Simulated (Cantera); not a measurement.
Reactions in the system F-K-O-S

Source: NASA polynomial tables (part measured, part estimated), evaluated in Cantera. Values are per mole of reaction as written; species without (g) are pure solids or liquids, kept so even where they would boil at 1 bar.

2 F2(g) + 2 K2SO4 ⇌ 4 KF + S2(g) + 4 O2(g)

```json
[
 {"T (K)": "300", "ΔH° (kJ)": "729.5", "ΔS° (J/K)": "558.7", "ΔG° (kJ)": "561.9", "log10 K": "-97.83", "condensed phases": "K2SO4(s), KF(s)"},
 {"T (K)": "1523", "ΔH° (kJ)": "713.8", "ΔS° (J/K)": "539.9", "ΔG° (kJ)": "-108.5", "log10 K": "3.72", "condensed phases": "K2SO4(l), KF(l)"},
 {"T (K)": "1548", "ΔH° (kJ)": "713.6", "ΔS° (J/K)": "539.8", "ΔG° (kJ)": "-122.0", "log10 K": "4.11", "condensed phases": "K2SO4(l), KF(l)"},
 {"T (K)": "1573", "ΔH° (kJ)": "713.4", "ΔS° (J/K)": "539.7", "ΔG° (kJ)": "-135.4", "log10 K": "4.50", "condensed phases": "K2SO4(l), KF(l)"},
 {"T (K)": "1598", "ΔH° (kJ)": "713.3", "ΔS° (J/K)": "539.6", "ΔG° (kJ)": "-148.9", "log10 K": "4.87", "condensed phases": "K2SO4(l), KF(l)"},
 {"T (K)": "1623", "ΔH° (kJ)": "713.1", "ΔS° (J/K)": "539.5", "ΔG° (kJ)": "-162.4", "log10 K": "5.23", "condensed phases": "K2SO4(l), KF(l)"},
 {"T (K)": "1648", "ΔH° (kJ)": "713.0", "ΔS° (J/K)": "539.4", "ΔG° (kJ)": "-175.9", "log10 K": "5.58", "condensed phases": "K2SO4(l), KF(l)"},
 {"T (K)": "1673", "ΔH° (kJ)": "712.9", "ΔS° (J/K)": "539.3", "ΔG° (kJ)": "-189.4", "log10 K": "5.91", "condensed phases": "K2SO4(l), KF(l)"}
]
```
